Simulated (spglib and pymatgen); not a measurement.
Space group C2/m (No. 12); a = 13.276 Å, b = 3.908 Å, c = 4.809 Å, α = 90.00°, β = 100.70°, γ = 90.00°

```tsv
atom	site	symmetry	x	y	z
Ag	4i	m	0.3294	0.0000	0.2876
O	8j	1	0.0323	0.1619	0.7235
F	4i	m	0.2430	0.5000	0.2568
```

List all atoms of the conventional cell.

16 atoms, in fractional coordinates:

| atom | x | y | z |
|---|---|---|---|
| Ag | 0.1706 | 0.5000 | 0.7124 |
| Ag | 0.3294 | 0.0000 | 0.2876 |
| Ag | 0.6706 | 0.0000 | 0.7124 |
| Ag | 0.8294 | 0.5000 | 0.2876 |
| O | 0.0323 | 0.1619 | 0.7235 |
| O | 0.0323 | 0.8381 | 0.7235 |
| O | 0.4677 | 0.3381 | 0.2765 |
| O | 0.4677 | 0.6619 | 0.2765 |
| O | 0.5323 | 0.3381 | 0.7235 |
| O | 0.5323 | 0.6619 | 0.7235 |
| O | 0.9677 | 0.1619 | 0.2765 |
| O | 0.9677 | 0.8381 | 0.2765 |
| F | 0.2430 | 0.5000 | 0.2568 |
| F | 0.2570 | 0.0000 | 0.7432 |
| F | 0.7430 | 0.0000 | 0.2568 |
| F | 0.7570 | 0.5000 | 0.7432 |

The structure is the DFT-relaxed one (GGA, GGA+U or r2SCAN) of Materials Project entry mp-997101. By spglib and pymatgen, symprec 0.01 Å.
